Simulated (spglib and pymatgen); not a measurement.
Simulated powder pattern, Cu Kα1, λ = 1.54056 Å (kinematic, ideal powder, no thermal factors, no anomalous dispersion; the 14 strongest lines at most, above 1 %, up to 2θ = 90°):

| 2θ (°) | I/Imax (%) |
|---|---|
| 8.20 | 64 |
| 28.43 | 23 |
| 31.17 | 100 |
| 33.22 | 14 |
| 34.07 | 21 |
| 39.60 | 45 |
| 41.87 | 12 |
| 49.31 | 33 |
| 56.22 | 13 |
| 59.50 | 16 |
| 60.76 | 15 |
| 65.01 | 11 |
| 66.64 | 18 |
| 80.83 | 14 |

Problem. To which candidate does the pattern belong?
A. Hf3N2O3, Cm (No. 8), a = 10.4160 Å, b = 4.0249 Å, c = 10.4936 Å, α = γ = 90.00°, β = 90.36°
B. HfIN, R-3m, hexagonal axes (No. 166), a = b = 3.6928 Å, c = 32.3360 Å, α = β = 90.00°, γ = 120.00°
C. Li2HfN2, P-3m1 (No. 164), a = b = 3.2371 Å, c = 5.4236 Å, α = β = 90.00°, γ = 120.00°
D. HfBrN, R-3m, hexagonal axes (No. 166), a = b = 3.6045 Å, c = 30.1975 Å, α = β = 90.00°, γ = 120.00°

Solution. B, HfIN, R-3m, hexagonal axes (No. 166), a = b = 3.6928 Å, c = 32.3360 Å, α = β = 90.00°, γ = 120.00°

Other candidates: HfBrN, DFT-relaxed, Materials Project mp-30302; Li2HfN2, DFT-relaxed, Materials Project mp-1097065; Hf3N2O3, DFT-relaxed, Materials Project mp-761033.

Coordinates from mp-567441 of the Materials Project (computed, not measured). Analysis: spglib and pymatgen, 0.01 Å.
